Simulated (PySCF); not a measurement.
Gas-phase reaction: 5 c-Si3H6 ⇌ 3 i-Si4H10 + 3 Si

Energies from PySCF, thermal terms from the rigid-rotor harmonic-oscillator model, ideal gas at 1 bar. † marks an energy on the PBE0/def2-TZVP geometry and frequencies. CCSD(T) freezes the core. Open shells (unrestricted): Si (multiplicity 3, electronic degeneracy 9); the rest are closed-shell singlets. Spin-orbit splitting is ignored; it lowers the true energy and changes the entropy of Si. B3LYP is the form with VWN-RPA correlation. c-Si3H6: computed as isolated molecules; such fragments, hydroxides, amides, oligomers or adducts are transient or little studied in the gas. CCSD(T) isn't extrapolated to the basis-set limit. The harmonic model lacks anharmonicity and excited electronic states, which grow with temperature; levels with a mode under 35 cm⁻¹ are left out. Internal rotation in i-Si4H10 is treated as a harmonic vibration of one conformer, which makes the entropy rough.

ΔH° and ΔS° at 298 K: B3LYP/def2-TZVP† 454 kJ, 195 J/K; BLYP/def2-TZVP† 461 kJ, 195 J/K; CCSD(T)/def2-SVP† 347 kJ, 195 J/K; M06-2X/def2-TZVP† 502 kJ, 195 J/K.

With the heat capacities included, give log10 K (1 bar) at 500, 1000, 1400, 1600, 2500 K from B3LYP/def2-TZVP†, BLYP/def2-TZVP†, CCSD(T)/def2-SVP†, M06-2X/def2-TZVP†.


```json
[
 {"T (K)": "500", "B3LYP/def2-TZVP†": "-37.3", "BLYP/def2-TZVP†": "-37.9", "CCSD(T)/def2-SVP†": "-26.1", "M06-2X/def2-TZVP†": "-42.3"},
 {"T (K)": "1000", "B3LYP/def2-TZVP†": "-13.5", "BLYP/def2-TZVP†": "-13.8", "CCSD(T)/def2-SVP†": "-7.9", "M06-2X/def2-TZVP†": "-16.0"},
 {"T (K)": "1400", "B3LYP/def2-TZVP†": "-6.6", "BLYP/def2-TZVP†": "-6.8", "CCSD(T)/def2-SVP†": "-2.6", "M06-2X/def2-TZVP†": "-8.4"},
 {"T (K)": "1600", "B3LYP/def2-TZVP†": "-4.4", "BLYP/def2-TZVP†": "-4.6", "CCSD(T)/def2-SVP†": "-0.9", "M06-2X/def2-TZVP†": "-6.0"},
 {"T (K)": "2500", "B3LYP/def2-TZVP†": "1.2", "BLYP/def2-TZVP†": "1.1", "CCSD(T)/def2-SVP†": "3.4", "M06-2X/def2-TZVP†": "0.2"}
]
```
